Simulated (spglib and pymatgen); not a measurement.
# SrH2I2O7 structure problem

An unreduced description of a crystal follows.

```cif
data_H4I4O14Sr2
_chemical_formula_sum 'H4 I4 O14 Sr2'
_space_group_name_H-M_alt 'P 1'
_space_group_IT_number 1
_cell_length_a 7.66338
_cell_length_b 20.21158
_cell_length_c 14.73289
_cell_angle_alpha 162.137
_cell_angle_beta 30.303
_cell_angle_gamma 143.862
loop_
_space_group_symop_operation_xyz
  'x, y, z'
loop_
_atom_site_label
_atom_site_type_symbol
_atom_site_fract_x
_atom_site_fract_y
_atom_site_fract_z
_atom_site_occupancy
H1 H 0.34863 0.45886 0.22894 1
H2 H 0.44223 0.04632 0.20058 1
H3 H 0.38125 0.99148 0.26156 1
H4 H 0.40961 0.51370 0.16796 1
I1 I 0.22628 0.53874 0.82835 1
I2 I 0.00902 0.91088 0.04561 1
I3 I 0.56458 0.96644 0.60117 1
I4 I 0.78184 0.59430 0.38391 1
O1 O 0.02270 0.65858 0.25753 1
O2 O 0.20834 0.83887 0.23071 1
O3 O 0.76816 0.84660 0.17199 1
O4 O 0.35266 0.48854 0.58749 1
O5 O 0.14501 0.03299 0.82316 1
O6 O 0.78703 0.17501 0.46518 1
O7 O 0.30680 0.41396 0.12613 1
O8 O 0.41138 0.99517 0.02767 1
O9 O 0.58252 0.66631 0.19881 1
O10 O 0.64585 0.47219 0.60636 1
O11 O 0.37948 0.51001 0.40185 1
O12 O 0.43820 0.01664 0.84203 1
O13 O 0.48406 0.09122 0.30339 1
O14 O 0.00383 0.33017 0.96434 1
Sr1 Sr 0.98542 0.09258 0.80475 1
Sr2 Sr 0.80544 0.41260 0.62477 1
```

Q: Reduce this cell to its standard setting and name the space group.

A: Monoclinic, point group 2/m, Pearson symbol mS48; the primitive cell holds 24 atoms. Sites, in one of the equivalent choices of origin:

Space group C2/c (No. 15); a = 13.141 Å, b = 7.889 Å, c = 8.991 Å, α = γ = 90.00°, β = 131.00°

```json
[
 {"atom": "Sr", "site": "4e", "symmetry": "2", "x": "0.0000", "y": "0.1600", "z": "0.2500"},
 {"atom": "H", "site": "8f", "symmetry": "1", "x": "0.0274", "y": "0.2337", "z": "0.6921"},
 {"atom": "I", "site": "8f", "symmetry": "1", "x": "0.1861", "y": "0.4722", "z": "0.1726"},
 {"atom": "O", "site": "4e", "symmetry": "2", "x": "0.0000", "y": "0.1614", "z": "0.7500"},
 {"atom": "O", "site": "8f", "symmetry": "1", "x": "0.1790", "y": "0.4150", "z": "0.3632"},
 {"atom": "O", "site": "8f", "symmetry": "1", "x": "0.0781", "y": "0.6644", "z": "0.0703"},
 {"atom": "O", "site": "8f", "symmetry": "1", "x": "0.1486", "y": "0.0710", "z": "0.1720"}
]
```

Structure: Materials Project mp-23957, relaxed with DFT. Worked out with spglib and pymatgen to 0.01 Å.
